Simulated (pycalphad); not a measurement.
CALPHAD calculation (pycalphad, COST 507 light-alloy database (1999)), 1 atm. The database dates from 1999; later assessments differ in places, in temperatures and in the compounds included. Amounts are mole fractions of atoms. Kinetics are ignored, which matters at the lower temperatures.

Give the equilibrium state of Ti-5.17Ta (at.%) at 327 °C.


```
T = 600.00 K, P = 101325 Pa, N = 1 mol of atoms
G = -21965 J/mol, H = 8530 J/mol, S = 50.82 J/(mol K)  (SER reference)
chemical potentials (J/mol): Ti -21614, Ta -28408
phase             fraction      x(Ti)      x(Ta)
HCP_A3              0.9545     0.9884     0.0116
BCC_A2              0.0455     0.1071     0.8929
```

Give the equilibrium state of Ti-5.17Ta (at.%) at 1727 °C.


```
T = 2000.00 K, P = 101325 Pa, N = 1 mol of atoms
G = -129121 J/mol, H = 70698 J/mol, S = 99.91 J/(mol K)  (SER reference)
chemical potentials (J/mol): Ti -126856, Ta -170674
phase             fraction      x(Ti)      x(Ta)
LIQUID              0.8236     0.9533     0.0467
BCC_A2              0.1764     0.9252     0.0748
```

BCC_A2 is bcc; HCP_A3 is hcp.
